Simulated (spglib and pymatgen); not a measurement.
An unreduced description of a crystal follows.

```
CELL_PARAMETERS angstrom
     -0.80114    17.47601    -2.63204
     -4.13856    -8.59426     3.65211
      1.95812    18.40140     2.67241
ATOMIC_POSITIONS crystal
  Al 0.18928 0.74089 0.94080
  Al 0.02261 0.74089 0.44080
  Cr 0.49432 0.74089 0.30242
  Cr 0.99432 0.74089 0.80242
  La 0.90111 0.13433 0.52157
  La 0.50768 0.83183 0.52157
  La 0.54267 0.64995 0.02157
  La 0.41673 0.25651 0.52157
  La 0.14924 0.34745 0.02157
  La 0.63361 0.22527 0.02157
  S  0.39958 0.06060 0.29729
  S  0.07987 0.80186 0.29729
  S  0.51315 0.37019 0.05441
  S  0.09933 0.42118 0.79729
  S  0.01891 0.36021 0.29729
  S  0.47152 0.11159 0.55441
  S  0.48000 0.12157 0.79729
  S  0.15467 0.42405 0.55441
  S  0.88386 0.79475 0.05441
  S  0.82114 0.74089 0.30894
  S  0.10081 0.68703 0.55441
  S  0.41903 0.67992 0.79729
  S  0.82999 0.05773 0.05441
  S  0.65447 0.74089 0.80894
```

Q: Determine the space group and list the independent atoms.

A: Hexagonal, point group 6, Pearson symbol hP24; the primitive cell holds 24 atoms. Sites, in one of the equivalent choices of origin:

Space group P6₃ (No. 173); a = b = 10.2141 Å, c = 6.0504 Å, α = β = 90.00°, γ = 120.00°

```json
[
 {"atom": "La", "site": "6c", "symmetry": "1", "x": "0.1416", "y": "0.3741", "z": "0.2459"},
 {"atom": "Al", "site": "2b", "symmetry": "3..", "x": "0.6667", "y": "0.3333", "z": "0.1651"},
 {"atom": "Cr", "site": "2a", "symmetry": "3..", "x": "0.0000", "y": "0.0000", "z": "0.0268"},
 {"atom": "S", "site": "2b", "symmetry": "3..", "x": "0.3333", "y": "0.6667", "z": "0.0333"},
 {"atom": "S", "site": "6c", "symmetry": "1", "x": "0.5195", "y": "0.0999", "z": "0.0216"},
 {"atom": "S", "site": "6c", "symmetry": "1", "x": "0.2292", "y": "0.1415", "z": "0.2787"}
]
```

Structure: Materials Project mp-861904, relaxed with DFT. Worked out with spglib and pymatgen to 0.01 Å.
